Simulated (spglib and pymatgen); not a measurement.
Data:

```cif
data_Co2Si2Sr
_chemical_formula_sum 'Sr1 Co2 Si2'
_space_group_name_H-M_alt 'P 1'
_space_group_IT_number 1
_cell_length_a 6.09592
_cell_length_b 6.09592
_cell_length_c 6.09592
_cell_angle_alpha 142.631
_cell_angle_beta 142.631
_cell_angle_gamma 53.879
loop_
_space_group_symop_operation_xyz
  'x, y, z'
loop_
_atom_site_label
_atom_site_type_symbol
_atom_site_fract_x
_atom_site_fract_y
_atom_site_fract_z
_atom_site_occupancy
Sr1 Sr 0.00000 0.00000 0.00000 1
Co1 Co 0.75000 0.25000 0.50000 1
Co2 Co 0.25000 0.75000 0.50000 1
Si1 Si 0.64892 0.64892 0.00000 1
Si2 Si 0.35108 0.35108 0.00000 1
```

### Question
Find the space group, the conventional cell and the occupied Wyckoff positions.

### Answer
Tetragonal, point group 4/mmm, Pearson symbol tI10; the primitive cell holds 5 atoms. Sites, in one of the equivalent choices of origin:

Space group I4/mmm (No. 139); a = b = 3.906 Å, c = 10.869 Å, α = β = γ = 90.00°

```csv
atom,site,symmetry,x,y,z
Sr,2a,4/mmm,0.0000,0.0000,0.0000
Co,4d,-4m2,0.0000,0.5000,0.2500
Si,4e,4mm,0.0000,0.0000,0.3511
```

Coordinates from mp-1069057 of the Materials Project (computed, not measured). (spglib and pymatgen; tolerance 0.01 Å.)
